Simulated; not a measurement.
Space group I4/mcm (No. 140); a = b = 5.6206 Å, c = 5.3310 Å, α = β = γ = 90.00°

```json
[
 {"atom": "Si", "site": "8h", "symmetry": "m.2m", "x": "0.3507", "y": "0.1493", "z": "0.0000"},
 {"atom": "Rh", "site": "4a", "symmetry": "422", "x": "0.0000", "y": "0.0000", "z": "0.2500"}
]
```

Problem. What layers does a cut along (101) meet, and what is the surface unit cell?

Solution. Surface mesh 4.785 Å × 4.785 Å, angle 108.1°, area 21.77 Å². The stacking repeats (up to a lateral shift) every 3.868 Å. Layers (atoms within 0.1 Å grouped), per mesh:

```
layer  height (Å)  atoms  gap to next (Å)
-----  ----------  -----  ---------------
1            0.00     Si             0.39
2            0.39     Rh             0.39
3            0.78     Si             1.16
4            1.93     Si             0.39
5            2.32     Rh             0.39
6            2.71     Si             1.16
```

Cell and atoms are relaxed ones (r2SCAN, not spin-polarised, no dispersion term). These elements were put into this structure type; it need not be a real phase. Analysis: spglib and pymatgen, 0.01 Å.
